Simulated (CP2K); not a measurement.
Converging shifted k-point meshes: Si (R-3m, 2 atoms in the cell)

```xyz
2
Lattice="3.8288 0.0000 0.0000 1.9144 3.3158 0.0000 1.9144 1.1053 3.1262" Properties=species:S:1:pos:R:3 pbc="T T T"
Si     0.0408     0.0236     0.0167
Si     1.9144     1.1053     0.7815
```

Method of the run: PBEsol, GPW, DZVP-MOLOPT-SR-GTH basis, GTH-PBE potentials (GTH_POTENTIALS) (CP2K 2026.2).

Base settings: CUTOFF = 400 Ry; REL_CUTOFF = 50 Ry; SMEAR/METHOD = FERMI_DIRAC; ELECTRONIC_TEMPERATURE = 116.05 K; KPOINTS/SCHEME = MONKHORST-PACK 4 4 4; GAMMA_CENTERED = T; XC_FUNCTIONAL = PBE:PBESOL; Si/BASIS_SET = DZVP-MOLOPT-SR-GTH; Si/POTENTIAL = GTH-PBE-q4; METHOD = GPW.

In this ladder: GAMMA_CENTERED = default.

Shifted meshes do not hold Γ, so a gap read on them misses any band edge there.

Only quantities that move along the ladder and can be compared are tabulated.

The starting cell has typed, rounded lattice constants, without a prior relaxation at this level. Its lattice was rescaled by up to half a per cent. One atom was moved a little off its site on purpose. Values carry the incompleteness of an atom-centred basis. The potentials were made for another functional than the one used.

```csv
KPOINTS/SCHEME,free energy less the last step's (meV/atom),pressure (GPa),largest difference of a force vector from the last step's (eV/Å),gap on the mesh (eV)
MONKHORST-PACK 2 2 2,91.51,2.70,0.181,2.183
MACDONALD 3 3 3 0.1666666667 0.1666666667 0.1666666667,11.83,2.17,0.005,1.397
MONKHORST-PACK 4 4 4,2.53,2.09,0.019,1.066
MACDONALD 5 5 5 0.1 0.1 0.1,0.85,2.08,0.016,0.866
MONKHORST-PACK 6 6 6,0.38,2.08,0.011,0.776
MACDONALD 7 7 7 0.07142857143 0.07142857143 0.07142857143,0.19,2.08,0.006,0.687
MONKHORST-PACK 8 8 8,0.10,2.08,0.004,0.621
MACDONALD 9 9 9 0.05555555556 0.05555555556 0.05555555556,0.05,2.08,0.002,0.586
MONKHORST-PACK 10 10 10,0.03,2.08,0.001,0.519
MACDONALD 11 11 11 0.04545454545 0.04545454545 0.04545454545,0.02,2.08,0.001,0.510
MONKHORST-PACK 12 12 12,0.01,2.08,0.000,0.467
MONKHORST-PACK 14 14 14,0.00,2.08,0.000,0.439
MACDONALD 15 15 15 0.03333333333 0.03333333333 0.03333333333,0.00,2.08,0.000,0.415
MACDONALD 17 17 17 0.02941176471 0.02941176471 0.02941176471,0.00,2.08,0.000,0.394
MONKHORST-PACK 18 18 18,0.00,2.08,0.000,0.396
MONKHORST-PACK 20 20 20,0.00,2.08,0.000,0.377
```

Coarsest KPOINTS/SCHEME that holds the pressure within 0.5 GPa of the last step, with all finer ones: MACDONALD 3 3 3 0.1666666667 0.1666666667 0.1666666667; the step before is off by 0.63 GPa.

Coarsest KPOINTS/SCHEME that holds the free energy within 1 meV/atom of the last step, with all finer ones: MACDONALD 5 5 5 0.1 0.1 0.1; the step before is off by 2.5 meV/atom.
